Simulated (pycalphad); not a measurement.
All values are pycalphad results on the COST 507 light-alloy database (1999) (1 atm), not direct measurements. The database dates from 1999; later assessments differ in places, in temperatures and in the compounds included. The system is extrapolated from its subsystems; higher-order compounds may be missing. Phase fractions are per mole of atoms.

Question: Give the equilibrium state of Mg-13.28Cu-3.417Al-26.65Zn (wt.%) at 575 K.

Answer: hcp, fraction 0.659, with <0.01 Cu, 0.85 Al, 3.7 Zn wt.%; LAVES_C36, fraction 0.341, with 26.8 Cu, 6.0 Al, 50.0 Zn wt.%.

Question: Give the equilibrium state of Mg-13.28Cu-3.417Al-26.65Zn (wt.%) at 675 K.

Answer: 
```
T = 675.00 K, P = 101325 Pa, N = 1 mol of atoms
G = -33458 J/mol, H = 5548 J/mol, S = 57.79 J/(mol K)  (SER reference)
chemical potentials (J/mol): Mg -26799, Cu -68301, Al -40970, Zn -51333
phase             fraction      x(Mg)      x(Cu)      x(Al)      x(Zn)
HCP_A3              0.6451     0.9686   1.72e-05     0.0111     0.0203
LAVES_C36           0.3192     0.3352     0.2105     0.1030     0.3512
LIQUID              0.0356     0.7385     0.0218     0.0331     0.2066
```

Database names, with the compositions (at.%) that they take in these runs: LAVES_C36: Zn 5-51 Mg 33 Al 2-32 Cu 14-30. HCP_A3 is hcp.
